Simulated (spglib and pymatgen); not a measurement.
Space group P2₁/c (No. 14); a = 7.200 Å, b = 7.703 Å, c = 12.832 Å, α = 90.00°, β = 122.91°, γ = 90.00°

```json
[
 {"atom": "Na", "site": "4e", "symmetry": "1", "x": "0.2941", "y": "0.0850", "z": "0.2635"},
 {"atom": "Na", "site": "2b", "symmetry": "-1", "x": "0.5000", "y": "0.5000", "z": "0.5000"},
 {"atom": "Gd", "site": "2c", "symmetry": "-1", "x": "0.0000", "y": "0.0000", "z": "0.5000"},
 {"atom": "Br", "site": "4e", "symmetry": "1", "x": "0.3880", "y": "0.3202", "z": "0.0656"},
 {"atom": "Br", "site": "4e", "symmetry": "1", "x": "0.0951", "y": "0.4339", "z": "0.2423"},
 {"atom": "Br", "site": "4e", "symmetry": "1", "x": "0.2507", "y": "0.8099", "z": "0.0821"}
]
```

Q: How many optical modes are there at Γ, of which symmetry, and which show in IR and Raman spectra?

A: Point group 2/m, 20 atoms in the primitive cell, 60 modes. Γ = 12Ag + 12Bg + 18Au + 18Bu. Acoustic: Au + 2Bu. IR active: 17Au + 16Bu. Raman active: 12Ag + 12Bg. Silent: none. (Labels as in phonopy's character tables, standard setting.)

The structure is the DFT-relaxed one (GGA, GGA+U or r2SCAN) of Materials Project entry mp-619747. Worked out with spglib and pymatgen to 0.01 Å.
